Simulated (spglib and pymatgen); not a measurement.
# Cs$_{2}$Pb(ICl)$_{2}$ structure problem

A powder of Cs2Pb(ICl)2 is tetragonal.

Simulated powder pattern, Mo Kα, λ = 0.71073 Å (kinematic, ideal powder, no thermal factors, no anomalous dispersion; the 18 strongest lines at most, above 1 %, up to 2θ = 45°):

| 2θ (°) | I/Imax (%) |
|---|---|
| 4.18 | 14 |
| 7.37 | 22 |
| 10.00 | 100 |
| 12.56 | 25 |
| 12.64 | 62 |
| 13.05 | 17 |
| 14.16 | 66 |
| 16.08 | 30 |
| 18.97 | 34 |
| 19.02 | 44 |
| 20.07 | 26 |
| 22.47 | 26 |
| 23.75 | 18 |
| 24.23 | 16 |
| 25.82 | 17 |
| 27.79 | 15 |
| 28.17 | 26 |
| 31.99 | 13 |

Problem. What lattice and cell parameters give these lines?

Solution. Centring I, a = b = 5.7678 Å, c = 19.4856 Å, α = β = γ = 90.00°. Lines: 4.18° (002), 7.37° (101), 10.00° (110), 12.56° (006), 12.64° (105), 13.05° (114), 14.16° (200), 16.08° (116), 18.97° (206), 19.02° (215), 20.07° (220), 22.47° (310), 23.75° (226), 24.23° (1 0 11), 25.82° (316), 27.79° (325), 28.17° (2 1 11)+(318), 31.99° (420). The structure behind the pattern has space group I4/mmm (No. 139); the lines alone need not fix it.

Structure: Materials Project mp-2647097, relaxed with DFT. Worked out with spglib and pymatgen to 0.01 Å.
